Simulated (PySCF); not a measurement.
Gas-phase reaction: GeH3F + GeHF3 ⇌ 2 GeH2 + 4 F

Computed with PySCF (xtb for GFN2) and rigid-rotor harmonic-oscillator thermochemistry at 1 bar. † marks an energy on the PBE0/def2-TZVP geometry and frequencies; other levels use their own. MP2 freezes the core. 6-31G* has spherical d functions here. Open shells (unrestricted): F (multiplicity 2, electronic degeneracy 6); the rest are closed-shell singlets. GFN2 has no spin-polarisation term. Spin-orbit splitting is ignored; it lowers the true energy and changes the entropy of F. B3LYP is the form with VWN-RPA correlation. Ge: all electrons, no relativistic terms. GeHF3, GeH2: computed as isolated molecules; such fragments, hydroxides, amides, oligomers or adducts are transient or little studied in the gas. MP2 isn't extrapolated to the basis-set limit; its ΔH°(298 K) is 1962.0 kJ in def2-SVP and 2066.1 kJ in def2-TZVPP. The harmonic model lacks anharmonicity and excited electronic states, which grow with temperature; levels with a mode under 35 cm⁻¹ are left out.

```
level               ΔE electronic, kJ  ΔH°(298 K), kJ  ΔS°(298 K), J/K  ΔG°(1000 K), kJ
------------------  -----------------  --------------  ---------------  ---------------
B3LYP/6-31G*                     1884            1854              536             1312
BLYP/def2-TZVP†                  1925            1894              536             1352
GFN2-xTB                         1732            1704              519             1184
HF/6-31G*                        1391            1357              541              808
HF/def2-TZVP†                    1450            1419              536              877
MP2/def2-TZVPP†                  2097            2066              536             1524
PBE/def2-TZVP†                   2006            1976              536             1433
PBE0/def2-QZVP†                  1943            1912              536             1370
LDA/def2-TZVP†                   2329            2298              536             1756
ωB97M-V/def2-TZVP†               1954            1923              536             1381
ωB97X-V/def2-TZVP†               1981            1950              536             1408
```
ΔH° is lowest at HF/6-31G* and highest at LDA/def2-TZVP†. No reference value is set beside these.
